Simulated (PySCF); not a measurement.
Gas-phase reaction: 3 HNCO + 2 CH₃ = NH₃ + 2 CH₂NH + 3 CO

Method: PySCF energies plus ideal-gas RRHO corrections (1 bar). † marks an energy on the PBE0/def2-TZVP geometry and frequencies; other levels use their own. 6-31G* has spherical d functions here. Open shells (unrestricted): CH₃ (multiplicity 2); the rest are closed-shell singlets. B3LYP is the form with VWN-RPA correlation. CH₂NH: computed as isolated molecules; such fragments, hydroxides, amides, oligomers or adducts are transient or little studied in the gas.

B3LYP/6-31G* gives ΔH°(298 K) = -34 kJ.

Q: What do ωB97M-V/def2-TZVP†, PBE0/def2-TZVP, PBE0/def2-QZVP† give?

A: ωB97M-V/def2-TZVP†: -122 kJ; PBE0/def2-TZVP: 5 kJ; PBE0/def2-QZVP†: 0 kJ. For scale, ΔH°(298 K) is -34 kJ at this level, -122 kJ at ωB97M-V/def2-TZVP†, and runs from -152 to 88 kJ over the 19 levels computed († marks an energy on the PBE0/def2-TZVP geometry).
